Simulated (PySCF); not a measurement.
Gas-phase reaction: (CH3)2NH + C2H2 (acetylene) → CH3CN + 2 CH3

Energies from PySCF (xtb for GFN2), thermal terms from the rigid-rotor harmonic-oscillator model, ideal gas at 1 bar. † marks an energy on the PBE0/def2-TZVP geometry and frequencies; other levels use their own. Open shells (unrestricted): CH3 (multiplicity 2); the rest are closed-shell singlets. GFN2 has no spin-polarisation term. B3LYP is the form with VWN-RPA correlation.

PBE/def2-SVP gives ΔH°(298 K) = 159 kJ.

### Question
What do B3LYP/def2-TZVP†, PBE0/def2-SVP†, GFN2-xTB give?

### Answer
B3LYP/def2-TZVP†: 124 kJ; PBE0/def2-SVP†: 147 kJ; GFN2-xTB: 357 kJ. For scale, ΔH°(298 K) is 159 kJ at this level, 154 kJ at ωB97M-V/def2-TZVP†, and runs from -7 to 357 kJ over the 20 levels computed († marks an energy on the PBE0/def2-TZVP geometry).
